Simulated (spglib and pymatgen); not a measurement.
# Er5(Ge5Rh2)2 in P4/mbm

```cif
data_Er10Ge20Rh8
_chemical_formula_sum 'Er10 Ge20 Rh8'
_space_group_name_H-M_alt 'P4/mbm'
_space_group_IT_number 127
_space_group_name_Hall '-P 4 2ab'
_cell_length_a 13.05950
_cell_length_b 13.05950
_cell_length_c 4.28394
_cell_angle_alpha 90.000
_cell_angle_beta 90.000
_cell_angle_gamma 90.000
loop_
_atom_site_label
_atom_site_type_symbol
_atom_site_symmetry_multiplicity
_atom_site_Wyckoff_symbol
_atom_site_fract_x
_atom_site_fract_y
_atom_site_fract_z
_atom_site_occupancy
Er1 Er 2 a 0.00000 0.00000 0.00000 1
Er2 Er 4 h 0.17542 0.32458 0.50000 1
Er3 Er 4 h 0.38692 0.11308 0.50000 1
Ge1 Ge 4 g 0.06648 0.43352 0.00000 1
Ge2 Ge 8 i 0.19995 0.16132 0.00000 1
Ge3 Ge 8 j 0.00318 0.15874 0.50000 1
Rh1 Rh 8 i 0.02167 0.24618 0.00000 1
```

Task: Do the factor-group analysis of the Γ-point phonons.

Result: Point group 4/mmm, 38 atoms in the primitive cell, 114 modes. Γ = 9A1g + 9A2g + 9B1g + 9B2g + 9Eg + 4A1u + 7A2u + 6B1u + 3B2u + 20Eu. Acoustic: A2u + Eu. IR active: 6A2u + 19Eu. Raman active: 9A1g + 9B1g + 9B2g + 9Eg. Silent: 9A2g + 4A1u + 6B1u + 3B2u. (Labels as in phonopy's character tables, standard setting.)

The structure is the DFT-relaxed one (GGA, GGA+U or r2SCAN) of Materials Project entry mp-1200777. By spglib and pymatgen, symprec 0.01 Å.
